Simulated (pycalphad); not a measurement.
CALPHAD calculation (pycalphad, COST 507 light-alloy database (1999)), 1 atm. The data set is of 1999 and partly superseded.

Molar enthalpy of Al-4.18Zn-0.68Sn (at.%) in equilibrium (SER reference):

```
T (K)  H (kJ/mol)                     phases
-----  ----------  -------------------------
1100        34.52                     liquid
1060        33.25                     liquid
1020        31.99                     liquid
980         30.72                     liquid
940         29.45                     liquid
920         28.82                     liquid
900         21.87               fcc + liquid
860         17.09               fcc + liquid
820         15.32               fcc + liquid
780         13.96               fcc + liquid
740         12.70               fcc + liquid
700         11.49               fcc + liquid
660         10.31               fcc + liquid
620          9.16               fcc + liquid
580          8.02               fcc + liquid
540          6.91               fcc + liquid
500          5.81               fcc + liquid
460          4.69             fcc + bct (Sn)
440          4.15  fcc + bct (Sn) + hcp (Zn)
420          3.51  fcc + hcp (Zn) + bct (Sn)
380          2.31  fcc + hcp (Zn) + bct (Sn)
```

Cooling from 920 K to 460 K, across the freezing range, releases 24.1 kJ/mol, or 826 J/g. The slope is 32 J/(mol K) in the liquid and 27 J/(mol K) just below the solidus, where it includes any heat of precipitation. Liquidus 913 K, solidus 477 K. Changes were sought between steps of 20 K, so a narrower field can be missed.
